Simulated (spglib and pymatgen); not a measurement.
**CuHOF in P2₁/c**

Space group P2₁/c (No. 14); a = 5.0410 Å, b = 6.3473 Å, c = 5.2829 Å, α = γ = 90.00°, β = 113.56°

```json
[
 {"atom": "Cu", "site": "4e", "symmetry": "1", "x": "0.0113", "y": "0.3791", "z": "0.2426"},
 {"atom": "H", "site": "4e", "symmetry": "1", "x": "0.6102", "y": "0.1370", "z": "0.2503"},
 {"atom": "O", "site": "4e", "symmetry": "1", "x": "0.1745", "y": "0.6384", "z": "0.1635"},
 {"atom": "F", "site": "4e", "symmetry": "1", "x": "0.2728", "y": "0.1130", "z": "0.1302"}
]
```

### Question
List all atoms of the conventional cell.

### Answer
16 atoms, in fractional coordinates:

```csv
atom,x,y,z
Cu,0.0113,0.1209,0.7426
Cu,0.0113,0.3791,0.2426
Cu,0.9887,0.6209,0.7574
Cu,0.9887,0.8791,0.2574
H,0.3898,0.6370,0.2497
H,0.3898,0.8630,0.7497
H,0.6102,0.1370,0.2503
H,0.6102,0.3630,0.7503
O,0.1745,0.6384,0.1635
O,0.1745,0.8616,0.6635
O,0.8255,0.1384,0.3365
O,0.8255,0.3616,0.8365
F,0.2728,0.1130,0.1302
F,0.2728,0.3870,0.6302
F,0.7272,0.6130,0.3698
F,0.7272,0.8870,0.8698
```

Structure: Materials Project mp-24242, relaxed with DFT. By spglib and pymatgen, symprec 0.01 Å.
